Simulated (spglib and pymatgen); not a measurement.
Space group Ibam (No. 72); a = 6.9284 Å, b = 13.5418 Å, c = 6.1578 Å, α = β = γ = 90.00°

```tsv
atom	site	symmetry	x	y	z
Na	8j	..m	0.3140	0.3106	0.0000
Na	4b	222	0.0000	0.5000	0.2500
Al	4a	222	0.0000	0.0000	0.2500
As	8j	..m	0.2020	0.1035	0.0000
```

Which lines does a powder of this crystal give with Co Kα radiation (λ = 1.79026 Å)?

Simulated powder pattern, Co Kα, λ = 1.79026 Å (kinematic, ideal powder, no thermal factors, no anomalous dispersion; the 30 strongest lines at most, above 1 %, up to 2θ = 90°):

```
2θ (°)  I/Imax (%)             hkl
------  ----------  --------------
15.19           28           (020)
16.69           30           (110)
27.20          100           (121)
29.95           19           (200)
30.66          9.1           (040)
33.80           27           (002)
37.92          5.8           (112)
38.32           48           (141)
41.79           24           (231)
43.39           29           (240)
45.78           45           (202)
46.28           32           (042)
46.31           12           (310)
48.51          6.3           (222)
51.51          9.1           (321)
51.62          5.6           (330)
52.43           25           (161)
56.50          8.0           (260)
56.54           14           (123)
58.55           13           (312)
58.91          8.3           (062)
63.48           11           (143)
65.96          6.3           (233)
66.67          9.1           (271)
68.59          9.8           (181)
69.82           14           (431)
71.11          8.7           (004)
74.24          8.9     (163)+(082)
87.11          9.4  (244)+(1 10 1)
89.61          7.5           (433)
```

Structure: Materials Project mp-8543, relaxed with DFT. (spglib and pymatgen; tolerance 0.01 Å.)
